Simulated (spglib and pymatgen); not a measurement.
Simulated powder pattern, Cu Kα, λ = 1.54184 Å (kinematic, ideal powder, no thermal factors, no anomalous dispersion; the 14 strongest lines at most, above 1 %, up to 2θ = 90°):

| 2θ (°) | I/Imax (%) |
|---|---|
| 43.84 | 100 |
| 63.73 | 15 |
| 80.57 | 29 |

**Question.** To which candidate does the pattern belong?
A. CuI, P-3m1 (No. 164), a = b = 4.1286 Å, c = 7.4781 Å, α = β = 90.00°, γ = 120.00°
B. Zn3Cu, P6₃/mmc (No. 194), a = b = 5.3769 Å, c = 4.2190 Å, α = β = 90.00°, γ = 120.00°
C. ZnCu, Pm-3m (No. 221), a = b = c = 2.9205 Å, α = β = γ = 90.00°
D. ZnS, F-43m (No. 216), a = b = c = 5.3874 Å, α = β = γ = 90.00°

**Answer.** C, ZnCu, Pm-3m (No. 221), a = b = c = 2.9205 Å, α = β = γ = 90.00°

Other candidates: CuI, DFT-relaxed, Materials Project mp-570081; Zn3Cu, DFT-relaxed, Materials Project mp-972042; ZnS, DFT-relaxed, Materials Project mp-10695.

Structure: Materials Project mp-987, relaxed with DFT. (spglib and pymatgen; tolerance 0.01 Å.)
